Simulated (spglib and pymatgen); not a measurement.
Space group Pnma (No. 62); a = 10.771 Å, b = 6.362 Å, c = 5.120 Å, α = β = γ = 90.00°

```json
[
 {"atom": "Li", "site": "8d", "symmetry": "1", "x": "0.1688", "y": "0.0057", "z": "0.2925"},
 {"atom": "Fe", "site": "4c", "symmetry": ".m.", "x": "0.4194", "y": "0.2500", "z": "0.2006"},
 {"atom": "Si", "site": "4c", "symmetry": ".m.", "x": "0.0845", "y": "0.2500", "z": "0.8044"},
 {"atom": "O", "site": "4c", "symmetry": ".m.", "x": "0.0909", "y": "0.2500", "z": "0.1276"},
 {"atom": "O", "site": "4c", "symmetry": ".m.", "x": "0.0626", "y": "0.7500", "z": "0.2857"},
 {"atom": "O", "site": "8d", "symmetry": "1", "x": "0.1570", "y": "0.0388", "z": "0.6927"}
]
```

Task: Do the factor-group analysis of the Γ-point phonons.

Result: Point group mmm, 32 atoms in the primitive cell, 96 modes. Γ = 14Ag + 10B1g + 14B2g + 10B3g + 10Au + 14B1u + 10B2u + 14B3u. Acoustic: B1u + B2u + B3u. IR active: 13B1u + 9B2u + 13B3u. Raman active: 14Ag + 10B1g + 14B2g + 10B3g. Silent: 10Au. (Labels as in phonopy's character tables, standard setting.)

Coordinates from mp-758209 of the Materials Project (computed, not measured). By spglib and pymatgen, symprec 0.01 Å.
